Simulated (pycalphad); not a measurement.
Computed with pycalphad from the COST 507 light-alloy database (1999), at 1 atm. These are 1990s assessments: newer ones move some temperatures and phases. Phase fractions are per mole of atoms.

Q: Give the equilibrium state of Al-93.75Ta (wt.%) at 2177 °C.

A: 
```
T = 2450.00 K, P = 101325 Pa, N = 1 mol of atoms
G = -193547 J/mol, H = 66681 J/mol, S = 106.22 J/(mol K)  (SER reference)
chemical potentials (J/mol): Al -214163, Ta -184328
phase             fraction      x(Al)      x(Ta)
LIQUID              0.9569     0.3194     0.6806
BCC_A2              0.0431     0.0783     0.9217
```

Q: Give the equilibrium state of Al-93.75Ta (wt.%) at 1952 °C.

A: SIGMA, fraction 0.762, with 94.4 Ta wt.%; LIQUID, fraction 0.238, with 91.4 Ta wt.%.

Database names, with the compositions (at.%) that they take in these runs: SIGMA: Ta 69-72 Al 28-31. BCC_A2 is bcc.
